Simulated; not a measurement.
Output of an unnamed-code run (abridged):

```
WARN dft: RAYON_NUM_THREADS=1 ignored (pool sized by the plan → 1); use --threads N
Pseudopotentials: kind: paw
Pseudopotential: Li, paw, valence charge 3
Pseudopotential: Br, paw, valence charge 7
Crystal: 2 atoms, lattice volume = 41.221 Å³
Basis set: ecut = 420.4159175005146 eV, 869 PW (Γ), exchange–correlation on 54×54×54 points (8 copies of the dense FFT grid, shifted against one another)
Bands: 9, of which v1, the nominal top of the filled ones, is band 5 counted from 1 (4 counted from 0)
Symmetry: 8 space group operations
Space group: I4mm (ITA 107), of the structure as read, at distance tolerance 3.5e-5 Å
k-points: 59 of 512 (time reversal used)
PAW frozen core: Br, regenerated for the run's functional, and the local potential with it
Initial density: superposition of atomic densities (neutral atoms: chi_scale 0, normalization atom), corrected by the library's trained network
Initial wavefunctions: pseudopotential atomic-orbital guess
Eigensolver: davidson
Functional: x = pbesol(κ = 0.804, μ = 0.12345679012345678), c = pbesol(β = 0.046)
SCF iter   1: F=—  HF=-2942.582032 eV  |F-HF|=—  |Δ(HF+E_count)|=         —  Δρ=2.16e-3  dr2=2.57e-3  ethr=1.77e-3  ⟨swp⟩=7.3  Hψ=4032  notcnv=0
all-band conjugate gradients solve this SCF's bands
preconditioner: auto → none
SCF iter   2: F=—  HF=-2942.581080 eV  |F-HF|=—  |Δ(HF+E_count)|=   9.52e-4  Δρ=8.67e-4  dr2=2.21e-4  ethr=2.57e-5  ⟨swp⟩=2.5  Hψ=1480  notcnv=0
SCF iter   3: F=—  HF=-2942.581043 eV  |F-HF|=—  |Δ(HF+E_count)|=   3.75e-5  Δρ=2.01e-4  dr2=1.19e-5  ethr=2.21e-6  ⟨swp⟩=2.0  Hψ=688  notcnv=0
SCF iter   4: F=—  HF=-2942.581043 eV  |F-HF|=—  |Δ(HF+E_count)|=   8.24e-7  Δρ=3.02e-5  dr2=2.11e-7  ethr=1.19e-7  ⟨swp⟩=2.2  Hψ=836  notcnv=0
iter 5 did not close the SCF: its close was put off for the readings that it lacked (scf_convergence_deferred on its scf_iter line)
SCF iter   5: F=-2942.581044 eV  HF=-2942.581044 eV  |F-HF|=2.78e-9  |Δ(HF+E_count)|=   1.71e-7  Δρ=2.84e-6  dr2=4.46e-9  ethr=2.11e-9  ⟨swp⟩=2.8  Hψ=890  notcnv=0
SCF iter   6: F=-2942.581044 eV  HF=-2942.581044 eV  |F-HF|=6.64e-11  |Δ(HF+E_count)|=   1.26e-9  Δρ=7.34e-7  dr2=1.06e-10  ethr=4.46e-11  ⟨swp⟩=2.0  Hψ=1705  notcnv=0
SCF 1 converged in 6 iterations: F = -2942.581044 eV  dr2 = 1.06e-10
SCF converged after 6 iterations
Free energy (F): -2942.581044 eV
Harris-Foulkes:  -2942.581044 eV  (|F-HF|=6.64e-11)
Internal energy: -2942.581044 eV  (E = F + TS)
E sigma→0 (E₀):  -2942.581044 eV
Fermi energy:    4.471502 eV
--- Per-component energies (eV) ---
  E_band       = -101.104241
  E_kinetic    = 155.495378
  E_local      = -310.160233  (includes V_loc(G=0)·N_el)
  E_nonlocal   = 37.444087
  E_hartree    = 78.972990
  E_xc         = -272.793143
  E_vxc        = -118.445739  (∫ρ·V_xc dr)
  E_paw        = -2222.421583  (= ΣΔE_a)
  E_vpaw       = -23.383816  (= ΣTr[D̂ρ^β])
  E_aug_tail   = 0.000011  (compensation charges beyond the density's cutoff)
  E_ewald      = -409.210821
  E_core_change = 0.092270  (= ΣΔE_core)
  E_smearing   = -0.000000  (= −TS)
  E_closure    = 0.000000  (closes the sum)
  Σ components = -2942.581044   (vs F -2942.581044, Δ=0.00e0)
--- Forces (eV/Å), atoms counted from 1 ---
  atom   1  Li     0.00000000     0.00000000    -0.02870585
  atom   2  Br    -0.00000000     0.00000000     0.02870513
  max |Σ_I F_I| component: 7.24e-7 eV/Å
--- Stress (GPa, compression-positive) ---
       -1.058871       0.000000       0.000000
        0.000000      -1.058871      -0.000000
        0.000000      -0.000000      -0.984437
  P = ⅓ Tr σ = -1.0341 GPa (-10.341 kbar)
  The stress holds the Pulay correction. Without it, at fixed plane waves, as pw.x and ABINIT print it: P = -1.0468 GPa
--- Band table (eV; the first three rows and the last of 59) ---
  k-point 0: bands = ["-41.6444", "-11.4511", "2.0394", "2.0423", "2.0423", "6.8484", "12.4383", "12.4383", "12.4531"]
  k-point 1: bands = ["-41.6442", "-11.3858", "1.4333", "1.9963", "1.9983", "7.3877", "11.6880", "12.2828", "12.2981"]
  k-point 2: bands = ["-41.6438", "-11.2205", "0.3109", "1.8963", "1.8984", "7.8804", "11.1763", "11.1826", "11.6864"]
  k-point 58: bands = ["-41.6428", "-10.7665", "-0.9319", "0.8692", "0.8692", "8.2102", "8.9762", "13.6161", "14.4588"]
```

The structure:

```xyz
2
Lattice="0.0000 2.7418 2.7418 2.7418 0.0000 2.7418 2.7418 2.7418 0.0000" Properties=species:S:1:pos:R:3 pbc="T T T"
Li     0.0000     0.0000     0.0500
Br     2.7418     2.7418     2.7418
```

**Question.** Write an input that gives this output.

**Answer.** Other spellings and defaults could give the same log, and not every line can be read from it. The input that was run (DFT, PBEsol, plane waves, default PAW files made with PBE):

Input for the unnamed code:
```yaml
# LiBr
crystal:
  lattice:
    - [0.000000, 2.741750, 2.741750]
    - [2.741750, 0.000000, 2.741750]
    - [2.741750, 2.741750, 0.000000]
  atoms:
    - { symbol: Li, position: [0.009118, 0.009118, -0.009118] }
    - { symbol: Br, position: [0.500000, 0.500000, 0.500000] }
basis:
  ecutwfc: 30.9 Ry
kpoints:
  mp_grid: { grid: [8, 8, 8] }
hamiltonian:
  xc: pbesol
  pseudopotentials: { kind: paw }
scf:
  occupations: { method: fermi_dirac, width: 0.0015 Ry }
output:
  forces: true
  eigenvalues: true
  stress: true
```

The starting cell has typed, rounded lattice constants, without a prior relaxation at this level. Its lattice was rescaled by up to half a per cent. One atom was moved a little off its site on purpose. The unnamed code's pressure includes its estimate of the finite-basis (Pulay) stress.

The unnamed code is a quantum-chemistry and plane-wave program.
